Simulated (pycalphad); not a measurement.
**Effect of Al content in Mg-Al-Cu**

CALPHAD calculation (pycalphad, COST 507 light-alloy database (1999)), 1 atm. These are 1990s assessments: newer ones move some temperatures and phases. Amounts are mole fractions of atoms.

| alloy | liquidus (K) | first solid | solidus (K) | phases at 470 K |
|---|---|---|---|---|
| Mg-0.42Al-0.6507Cu (wt.%) | 919 | hcp | 784 | hcp 0.99, LAVES_C36 0.01 |
| Mg-0.5636Al-0.6506Cu (wt.%) | 918 | hcp | 791 | hcp 0.99, LAVES_C36 0.01 |
| Mg-0.8506Al-0.6505Cu (wt.%) | (withheld) | hcp | (withheld) | hcp 0.99, LAVES_C36 0.01 |
| Mg-1.127Al-0.6503Cu (wt.%) | 915 | hcp | 801 | hcp 0.99, QPHASE 0.01, LAVES_C36 under 0.01 |
| Mg-2.251Al-0.6495Cu (wt.%) | 909 | hcp | 796 | hcp 0.99, QPHASE 0.01 |

Q: What belongs in the gaps?

A: 
- Mg-0.8506Al-0.6505Cu (wt.%), liquidus (K): 917
- Mg-0.8506Al-0.6505Cu (wt.%), solidus (K): 798

Database names, with the compositions (at.%) that they take in these runs: LAVES_C36: Al 31-36 Cu 30-36 Mg 33; QPHASE: Al 44 Mg 37 Cu 19.
